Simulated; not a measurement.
Relaxation of C2B3 (start arrangement: zigzag chain, atoms in the order C-B-B-B-C). Method: PBE0-D3(BJ)/def2-TZVP, unrestricted.

Input for the program:
```yaml
crystal:
  periodic: [false, false, false]
  atoms:
    - { symbol: C, position_ang: [-0.3374, 0.0, -2.9353] }
    - { symbol: B, position_ang: [0.5061, 0.0, -1.4677] }
    - { symbol: B, position_ang: [-0.3374, 0.0, 0.0] }
    - { symbol: B, position_ang: [0.5061, 0.0, 1.4677] }
    - { symbol: C, position_ang: [-0.3374, 0.0, 2.9353] }
basis:
  gaussian: { orbitals: def2-TZVP }
hamiltonian:
  xc: pbe0
  dispersion: d3bj
magnetization:
  spin_polarized: true
  initial_magnetization: 1
relax:
  f_tol: 0.004
  max_steps: 150
  escape_saddle: false
```

Output:

```
[...]
mean field evaluation 320: about -4085.1719 eV, gradient 2.1e-5 eV
mean field -4085.17188162 eV, -150.1272976204 hartree, gradient 8.6e-6 eV, S^2 2.044958; 1 other end points of the search recorded, 0 dependent functions left out
the calculation of the forces begins
reference -4085.17191322 eV, -150.1272987818 hartree; 14, 13 occupied and 141, 142 virtual orbitals, 867 factors
relax step   7: F+E_penalty+E_count = -4085.28169307 eV  Δ(F+E_penalty+E_count) = +5.657e-4 eV  max|allowed force component| = 6.974e-1 eV/Å  Δτ_max = 0.0481 Å  (205 SCF iters, rejected (line search))
these checks for a lower state are left out or cut short: starts, cluster_reference, orbital_swaps, neighbouring_geometries, increment
integrals: 0.05 GiB planned
867 factors; their error is unknown
mean field: 0.65 GiB planned
mean field -4085.17587052 eV, -150.1274442098 hartree, gradient 7.3e-6 eV, S^2 2.040919; 1 other end points of the search recorded, 0 dependent functions left out
the calculation of the forces begins
reference -4085.17590224 eV, -150.1274453758 hartree; 14, 13 occupied and 141, 142 virtual orbitals, 867 factors
relax step   8: F+E_penalty+E_count = -4085.28555167 eV  Δ(F+E_penalty+E_count) = -3.293e-3 eV  max|allowed force component| = 3.862e-2 eV/Å  Δτ_max = 0.0235 Å  (182 SCF iters, accepted)
these checks for a lower state are left out or cut short: starts, cluster_reference, orbital_swaps, neighbouring_geometries, increment
integrals: 0.05 GiB planned
867 factors; their error is unknown
mean field: 0.66 GiB planned
mean field evaluation 352: about -4085.1417 eV, gradient 2.7e0 eV
mean field -4085.18154606 eV, -150.1276527821 hartree, gradient 5.3e-6 eV, S^2 2.046265; 1 other end points of the search recorded, 0 dependent functions left out
the calculation of the forces begins
reference -4085.18157765 eV, -150.1276539431 hartree; 14, 13 occupied and 141, 142 virtual orbitals, 867 factors
relax step   9: F+E_penalty+E_count = -4085.29096815 eV  Δ(F+E_penalty+E_count) = -5.416e-3 eV  max|allowed force component| = 5.731e-2 eV/Å  Δτ_max = 0.0482 Å  (198 SCF iters, accepted)
these checks for a lower state are left out or cut short: starts, cluster_reference, orbital_swaps, neighbouring_geometries, increment
integrals: 0.05 GiB planned
867 factors; their error is unknown
mean field: 0.66 GiB planned
mean field evaluation 384: about -4085.1866 eV, gradient 2.7e-5 eV
mean field -4085.18659736 eV, -150.1278384142 hartree, gradient 9.5e-6 eV, S^2 2.052191; 1 other end points of the search recorded, 0 dependent functions left out
the calculation of the forces begins
reference -4085.18662891 eV, -150.1278395736 hartree; 14, 13 occupied and 141, 142 virtual orbitals, 867 factors
relax step  10: F+E_penalty+E_count = -4085.29584809 eV  Δ(F+E_penalty+E_count) = -4.880e-3 eV  max|allowed force component| = 9.476e-2 eV/Å  Δτ_max = 0.0750 Å  (203 SCF iters, accepted)
these checks for a lower state are left out or cut short: starts, cluster_reference, orbital_swaps, neighbouring_geometries, increment
integrals: 0.05 GiB planned
867 factors; their error is unknown
mean field: 0.65 GiB planned
mean field evaluation 416: about -4085.1882 eV, gradient 8.7e-6 eV
mean field -4085.18821571 eV, -150.1278978871 hartree, gradient 4.9e-8 eV, S^2 2.059000; 1 other end points of the search recorded, 0 dependent functions left out
the calculation of the forces begins
reference -4085.18824756 eV, -150.1278990578 hartree; 14, 13 occupied and 141, 142 virtual orbitals, 867 factors
relax step  11: F+E_penalty+E_count = -4085.29703739 eV  Δ(F+E_penalty+E_count) = -1.189e-3 eV  max|allowed force component| = 1.898e-1 eV/Å  Δτ_max = 0.0839 Å  (381 SCF iters, accepted)
these checks for a lower state are left out or cut short: starts, cluster_reference, orbital_swaps, neighbouring_geometries, increment
integrals: 0.05 GiB planned
867 factors; their error is unknown
mean field: 0.66 GiB planned
mean field evaluation 448: about -4085.1858 eV, gradient 1.6e-5 eV
mean field -4085.18581983 eV, -150.1278098405 hartree, gradient 9.6e-6 eV, S^2 2.056769; 1 other end points of the search recorded, 0 dependent functions left out
the calculation of the forces begins
reference -4085.18585166 eV, -150.1278110102 hartree; 14, 13 occupied and 141, 142 virtual orbitals, 867 factors
relax step  12: F+E_penalty+E_count = -4085.29470155 eV  Δ(F+E_penalty+E_count) = +2.336e-3 eV  max|allowed force component| = 1.425e-1 eV/Å  Δτ_max = 0.0419 Å  (238 SCF iters, rejected (line search))
these checks for a lower state are left out or cut short: starts, cluster_reference, orbital_swaps, neighbouring_geometries, increment
integrals: 0.05 GiB planned
867 factors; their error is unknown
mean field: 0.65 GiB planned
mean field evaluation 480: about -4085.1518 eV, gradient 6.0e-3 eV
mean field -4085.18774983 eV, -150.1278807666 hartree, gradient 6.5e-6 eV, S^2 2.061135; 1 other end points of the search recorded, 0 dependent functions left out
the calculation of the forces begins
reference -4085.18778164 eV, -150.1278819357 hartree; 14, 13 occupied and 141, 142 virtual orbitals, 867 factors
relax step  13: F+E_penalty+E_count = -4085.29673352 eV  Δ(F+E_penalty+E_count) = +3.039e-4 eV  max|allowed force component| = 2.896e-1 eV/Å  Δτ_max = 0.0099 Å  (289 SCF iters, rejected (line search))
these checks for a lower state are left out or cut short: starts, cluster_reference, orbital_swaps, neighbouring_geometries, increment
integrals: 0.05 GiB planned
867 factors; their error is unknown
mean field: 0.66 GiB planned
mean field -4085.18904487 eV, -150.1279283585 hartree, gradient 7.5e-6 eV, S^2 2.058965; 1 other end points of the search recorded, 0 dependent functions left out
the calculation of the forces begins
reference -4085.18907670 eV, -150.1279295280 hartree; 14, 13 occupied and 141, 142 virtual orbitals, 867 factors
relax step  14: F+E_penalty+E_count = -4085.29793218 eV  Δ(F+E_penalty+E_count) = -8.948e-4 eV  max|allowed force component| = 1.904e-2 eV/Å  Δτ_max = 0.0048 Å  (215 SCF iters, accepted)
these checks for a lower state are left out or cut short: starts, cluster_reference, orbital_swaps, neighbouring_geometries, increment
integrals: 0.05 GiB planned
867 factors; their error is unknown
mean field: 0.65 GiB planned
mean field evaluation 512: about -4085.1890 eV, gradient 2.2e-1 eV
mean field -4085.18922675 eV, -150.1279350425 hartree, gradient 7.2e-6 eV, S^2 2.057450; 1 other end points of the search recorded, 0 dependent functions left out
the calculation of the forces begins
reference -4085.18925853 eV, -150.1279362104 hartree; 14, 13 occupied and 141, 142 virtual orbitals, 867 factors
relax step  15: F+E_penalty+E_count = -4085.29817671 eV  Δ(F+E_penalty+E_count) = -2.445e-4 eV  max|allowed force component| = 1.246e-2 eV/Å  Δτ_max = 0.0182 Å  (223 SCF iters, accepted)
these checks for a lower state are left out or cut short: starts, cluster_reference, orbital_swaps, neighbouring_geometries, increment
integrals: 0.05 GiB planned
867 factors; their error is unknown
mean field: 0.65 GiB planned
mean field evaluation 544: about -4085.1654 eV, gradient 3.3e-1 eV
mean field -4085.18922006 eV, -150.1279347965 hartree, gradient 8.3e-6 eV, S^2 2.057323; 1 other end points of the search recorded, 0 dependent functions left out
the calculation of the forces begins
reference -4085.18925183 eV, -150.1279359640 hartree; 14, 13 occupied and 141, 142 virtual orbitals, 867 factors
relax step  16: F+E_penalty+E_count = -4085.29818585 eV  Δ(F+E_penalty+E_count) = -9.144e-6 eV  max|allowed force component| = 2.894e-3 eV/Å  Δτ_max = 0.0031 Å  (225 SCF iters, accepted)
integrals: 0.05 GiB planned
867 factors; their error is unknown
mean field: 0.65 GiB planned
mean field evaluation 576: about -4081.4492 eV, gradient 2.2e1 eV
mean field evaluation 608: about -4084.9390 eV, gradient 2.3e-4 eV
mean field evaluation 640: about -4084.8677 eV, gradient 7.0e-3 eV
mean field evaluation 672: about -4085.1698 eV, gradient 2.3e-1 eV
mean field evaluation 704: about -4084.8595 eV, gradient 8.4e-4 eV
mean field -4085.18922006 eV, -150.1279347965 hartree, gradient 8.3e-6 eV, S^2 2.057323; 12 other end points of the search recorded, 0 dependent functions left out
the calculation of the forces begins
reference -4085.18925183 eV, -150.1279359640 hartree; 14, 13 occupied and 141, 142 virtual orbitals, 867 factors
Total energy: -4085.29821762 eV, -150.1319403831 hartree
Atom 0 at    -0.129243    -0.000365    -2.978447 Å, force     0.000121     0.000285    -0.000920 eV/Å
Atom 1 at     0.110613     0.000444    -1.560605 Å, force     0.000409    -0.000440    -0.000209 eV/Å
Atom 2 at     0.048747     0.000158     0.013029 Å, force    -0.002003    -0.000207    -0.000635 eV/Å
Atom 3 at     0.093709    -0.000228     1.553262 Å, force     0.002028     0.000641     0.002894 eV/Å
Atom 4 at    -0.123825    -0.000009     2.972761 Å, force    -0.000555    -0.000279    -0.001131 eV/Å
Dipole moment:     0.215827     0.000307     0.068887 e Å
```

Vibrations at the relaxed geometry, end of the output:

```
integrals: 0.05 GiB planned
867 factors; their error is unknown
mean field: 0.65 GiB planned
mean field -4085.18910230 eV, -150.1279304690 hartree, gradient 2.2e-6 eV, S^2 2.056896; 0 other end points of the search recorded, 0 dependent functions left out
the calculation of the forces begins
reference -4085.18913406 eV, -150.1279316362 hartree; 14, 13 occupied and 141, 142 virtual orbitals, 867 factors
Total energy: -4085.29821764 eV, -150.1319403835 hartree
Atom 0 at    -0.129243    -0.000365    -2.978447 Å, force     0.000120     0.000283    -0.000924 eV/Å
Atom 1 at     0.110613     0.000444    -1.560605 Å, force     0.000409    -0.000436    -0.000203 eV/Å
Atom 2 at     0.048746     0.000158     0.013029 Å, force    -0.002002    -0.000209    -0.000636 eV/Å
Atom 3 at     0.093709    -0.000228     1.553262 Å, force     0.002027     0.000642     0.002888 eV/Å
Atom 4 at    -0.123825    -0.000009     2.972761 Å, force    -0.000555    -0.000280    -0.001124 eV/Å
Dipole moment:     0.215827     0.000308     0.068887 e Å
Vibrations: 79.93 184.20 185.80 208.13 371.83 531.74 914.76 1385.99 1620.02 cm⁻¹, zero-point energy 0.339866 eV
```

Outcome: the network of the start is kept, and the end is a nearly linear chain C–B–B–B–C; minimum. <S²> is 2.06 against 0.75 for a pure state, so the energy is that of a mixture of spin states. The multiplicity was held at 2; other spin states were not compared, and one may lie lower. Another start of this set ends 479.2 kJ/mol lower at this level (planar, 7 bonds (1 B with 2 neighbours, 1 B with 3 neighbours, 1 B with 4 neighbours, 1 C with 2 neighbours, 1 C with 3 neighbours); Cs). Bonds are judged by distance (1.2 times the sum of covalent radii, 1.32 for bridging hydrogen, 1.5 where pieces are held stiffly; atoms across a flat four-ring of two O, N, S or halogen bridges, and doubly bridged s-block atoms, are not joined).
